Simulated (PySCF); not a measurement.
Gas-phase reaction: ZnF2 + 2 HF = ZnH2 + 4 F

Computed with PySCF and rigid-rotor harmonic-oscillator thermochemistry at 1 bar. † marks an energy on the PBE0/def2-TZVP geometry and frequencies. MP2 freezes the core. Open shells (unrestricted): F (multiplicity 2); the rest are closed-shell singlets. Spin-orbit splitting is ignored; it lowers the true energy and changes the entropy of F. Zn: all electrons, no relativistic terms. ZnH2: computed as isolated molecules; such fragments, hydroxides, amides, oligomers or adducts are transient or little studied in the gas. MP2 isn't extrapolated to the basis-set limit.

MP2/def2-SVP† gives ΔH°(298 K) = 1470 kJ.

Problem. What do ωB97M-V/def2-TZVP†, PBE0/def2-SVP†, MP2/def2-TZVPP† give?

Solution. ωB97M-V/def2-TZVP†: 1467 kJ; PBE0/def2-SVP†: 1408 kJ; MP2/def2-TZVPP†: 1575 kJ. For scale, ΔH°(298 K) is 1470 kJ at this level, 1467 kJ at ωB97M-V/def2-TZVP†, and runs from 938 to 1781 kJ over the 19 levels computed.
